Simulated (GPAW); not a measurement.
Worked example: self-consistent single point of FePt (P4mm, 2 atoms in the cell) in GPAW.

Level of theory: PBE, LCAO dzp, GPAW PAW datasets PBE (gpaw-data 1.0.1) run with GPAW.

```xyz
2
Lattice="2.7336 0.0000 0.0000 0.0000 2.7336 0.0000 0.0000 0.0000 3.7285" Properties=species:S:1:pos:R:3 pbc="T T T"
Fe     0.0000     0.0000     0.0500
Pt     1.3668     1.3668     1.8643
```
Moments meant for the start (each program seeds them in its own way; μB, in the order of the atoms Fe Pt): 3.0 0.0.

Reference input (self-consistent single point, DFT PBE, LCAO dzp, GPAW PAW datasets PBE (gpaw-data 1.0.1)): spinpol = true; mode = lcao; h = 0.18 Å; basis = dzp; xc = PBE; kpts = 6 6 4; mesh shift (steps) = 0 0 0; occupations.name = methfessel-paxton; occupations.width = 0.1 eV; occupations.order = 0; convergence.density = 1e-05 e/electron; convergence.energy = 1e-05 eV/electron. This run's input differs from it in these lines:

```diff
@@ -18,3 +18,3 @@
             xc='PBE',
-            kpts={'size': (6, 6, 4), 'gamma': True},
+            kpts={'size': (2, 2, 2), 'gamma': True},
             occupations={'name': 'methfessel-paxton', 'width': 0.1, 'order': 0},
```

Output, abridged:

```
     iter     time        total  log10-change:  magmom
                         energy   eigst   dens
iter:   1 --:--:--   -16.995976        c          +2.9769
iter:   2 --:--:--   -13.989236        c -1.08    +1.9062
iter:   3 --:--:--   -13.160958        c -1.24    +1.5237
iter:   4 --:--:--   -12.959276        c -1.37    +1.7763
iter:   5 --:--:--   -12.917889        c -1.50    +1.4521
   [... 20 lines left out ...]
iter:  26 --:--:--   -13.108958        c -2.42    +3.5149
iter:  27 --:--:--   -13.103003        c -2.44    +3.5023
iter:  28 --:--:--   -13.101675        c -2.74    +3.5072
   [... lines left out ...]
iter: 150 --:--:--   -13.102179        c -3.48    +3.4979

Did not converge!

Here are some tips:

1) Make sure the geometry and spin-state is physically sound.
2) Use less aggressive density mixing.
3) Solve the eigenvalue problem more accurately at each scf-step.
4) Use a smoother distribution function for the occupation numbers.
5) Try adding more empty states.
6) Use enough k-points.
7) Don't let your structure optimization algorithm take too large steps.
8) Solve the Poisson equation more accurately.
9) Better initial guess for the wave functions.

See details here:

    https://gpaw.readthedocs.io/documentation/convergence.html
Traceback (most recent call last):
   [... frames left out ...]
gpaw.KohnShamConvergenceError: Did not converge!  See text output for help.
```

The run ended unconverged after 150 iterations. 

The starting cell has typed, rounded lattice constants, without a prior relaxation at this level. Its lattice was rescaled by up to half a per cent. One atom was moved a little off its site on purpose. Values carry the incompleteness of an atom-centred basis.

Cost on one core of a shared machine: roughly 20 min.
